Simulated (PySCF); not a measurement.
Gas-phase reaction: SnCl4 + 4 F2 = SnF4 + 4 ClF

Computed with PySCF (xtb for GFN2) and rigid-rotor harmonic-oscillator thermochemistry at 1 bar. † marks an energy on the PBE0/def2-TZVP geometry and frequencies; other levels use their own. CCSD(T) freezes the core. All species are closed-shell singlets. Sn: scalar-relativistic def2 core potential, no spin-orbit coupling. CCSD(T) isn't extrapolated to the basis-set limit; its ΔH°(298 K) is -671.4 kJ in def2-SVP and -774.9 kJ in def2-TZVPP. The harmonic model lacks anharmonicity and excited electronic states, which grow with temperature; levels with a mode under 35 cm⁻¹ are left out. Soft modes under 120 cm⁻¹ make the harmonic entropy rough for SnCl4.

ΔH° and ΔS° at 298 K: BLYP/def2-TZVP† -790 kJ, 19 J/K; CCSD(T)/def2-SVP† -671 kJ, 19 J/K; CCSD(T)/def2-TZVPP† -775 kJ, 19 J/K; GFN2-xTB -590 kJ, 42 J/K.

Problem. With the heat capacities included, give log10 K (1 bar) at 500, 1000, 1200, 1400, 1800 K from BLYP/def2-TZVP†, CCSD(T)/def2-SVP†, CCSD(T)/def2-TZVPP†, GFN2-xTB.

Solution. 
```csv
T (K),BLYP/def2-TZVP†,CCSD(T)/def2-SVP†,CCSD(T)/def2-TZVPP†,GFN2-xTB
500,83.5,71.1,81.9,63.8
1000,42.2,36.0,41.4,33.0
1200,35.4,30.2,34.7,27.8
1400,30.5,26.0,29.9,24.2
1800,23.9,20.5,23.5,19.3
```
